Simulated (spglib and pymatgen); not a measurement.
## Tl2NiF4: a form to analyse

```yaml
crystal:
  lattice:
    - [-2.02587, 2.02587, 6.94334]
    - [2.02587, -2.02587, 6.94334]
    - [2.02587, 2.02587, -6.94334]
  atoms:
    - { symbol: Tl, position: [0.35042, 0.35042, 0.00000] }
    - { symbol: Tl, position: [0.64958, 0.64958, 0.00000] }
    - { symbol: Ni, position: [0.00000, 0.00000, 0.00000] }
    - { symbol: F, position: [0.14268, 0.14268, 0.00000] }
    - { symbol: F, position: [0.85732, 0.85732, 0.00000] }
    - { symbol: F, position: [0.50000, 0.00000, 0.50000] }
    - { symbol: F, position: [0.00000, 0.50000, 0.50000] }
```

Task: Give the reciprocal lattice vectors (with 2π) and the volume of the Brillouin zone.

Result: rows in 1/Å:
```
0.0000  1.5507  0.4525
1.5507  0.0000  0.4525
1.5507  1.5507  0.0000
```

Zone volume 2.176 Å⁻³.

Task: Reduce the Γ-centred 12×12×12 Monkhorst–Pack mesh by symmetry and time reversal: how many points are left?

Result: 163 of 1728.

Coordinates from mp-1206532 of the Materials Project (computed, not measured). Analysis: spglib and pymatgen, 0.01 Å.
